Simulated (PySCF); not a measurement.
C₆H₁₁N₂, SMILES CC(C)(C)N=CC=[N] (connectivity only; charge and spin as stated), charge -1, multiplicity 1.

The structure is a stationary point at B3LYP-D3(BJ)/def2-SVPD. The spin state was assumed, not searched. The isomer is the one that the SMILES or the coordinates give; other isomers of the formula were not compared. Other conformers were not sampled.

These are PySCF with PBE/def2-SVPD values and carry that method's errors.

Isolated molecule, no solvent. A positive occupied level means that this level leaves the electron formally unbound; only the finite basis holds it.

Computed frontier levels, gap, dipole moment and polarisability:
```json
{
  "highest_occupied_level": "1.93 eV",
  "lowest_empty_level": "2.49 eV",
  "orbital_gap": "0.56 eV",
  "dipole_moment_about_the_centre_of_nuclear_charge": "11.73 D",
  "mean_static_polarisability": "132.0 bohr³ (19.57 Å³)",
  "polarisability_principal_values": "92.1, 127.4, 176.7 bohr³"
}
```
